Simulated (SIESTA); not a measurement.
SIESTA 5.4.2, DFT, PBE, numerical atomic orbitals DZP, PseudoDojo PBE standard norm-conserving (rewritten from UPF to PSML): Rb2MnF5, atoms displaced (from the phase in space group 123, mp-555014) (F5MnRb2), 8 atoms, spin-polarised from a ferromagnetic start (5 μB on Mn). Basis and mesh were picked for this test and aren't claimed converged.

```yaml
cell: 5.99, 5.99, 4.16 Å; 90, 90, 90°
distance_to_the_nearest_atom: 1.87 to 2.91 Å
task: scf
k mesh: 4×4×4
PAO.BasisSize: DZP
PAO.EnergyShift: 0.01 Ry
MeshCutoff: 300 Ry
ElectronicTemperature: 300 K
MaxSCFIterations: 200
SCF.DM.Tolerance: 0.0001
spin: polarized
Diag.ParallelOverK: true
SolutionMethod: diagon (default)
Diag.Algorithm: Divide-and-Conquer (default)
SCF.H.Tolerance: 0.001 eV (default)
k-points (for each spin): 44
basis_orbitals: 102
electrons: 68
real_space_mesh: 64×64×48
```

Settings of this run: SCF.Mixer.Method = Pulay, SCF.Mixer.Weight = 0.02, SCF.Mixer.History = 6, SCF.Mixer.Variant = stable, SCF.Mix = Hamiltonian, SCF.Mix.Spin = all, SCF.Mix.First = true; 2 ranks.

```tsv
iteration	FreeEng (eV)	dDmax	dHmax (eV)
1	-7778.064724	0.867352	25.237609
2	-7780.088796	0.037329	23.135551
3	-7791.403319	0.356721	3.537741
4	-7791.658775	0.062556	2.192685
5	-7790.639144	0.107335	6.885137
6	-7791.793072	0.122325	1.264361
7	-7791.275479	0.083474	4.042837
8	-7791.439223	0.017238	3.739266
9	-7791.849250	0.091667	0.345765
10	-7791.849952	0.001358	0.273709
11	-7791.851595	0.001354	0.190544
12	-7791.853149	0.002304	0.102314
13	-7791.853201	0.000203	0.086880
14	-7791.853593	0.004920	0.078402
15	-7791.853811	0.001228	0.028439
16	-7791.853820	0.000123	0.026313
17	-7791.853925	0.001277	0.012902
18	-7791.853926	0.000035	0.012956
19	-7791.853928	0.000092	0.012562
20	-7791.853939	0.000757	0.003478
21	-7791.853939	0.000007	0.003177
22	-7791.853940	0.000082	0.002753
23	-7791.853941	0.000043	0.002836
24	-7791.853941	0.000016	0.003085
25	-7791.853941	0.000147	0.001176
26	-7791.853941	0.000014	0.001062
27	-7791.853941	0.000072	0.001790
28	-7791.853941	0.000015	0.001619
29	-7791.853941	0.000007	0.001501
30	-7791.853941	0.000045	0.000490
```

It converged after 30 SCF iterations.

### Question
The cycle is slow. Which setting should be changed?

### Answer
Several could match; the one computed here: SCF.Mixer.Weight = 0.25 (12 SCF iterations) or SCF.Mixer.Weight = 0.5 (13 SCF iterations), all else kept. The first change moves the result by: energy equal as printed, forces (largest component) 0.12 meV/Å, pressure under 0.001 GPa, site moments under 0.001 μB. Counts are of single runs.
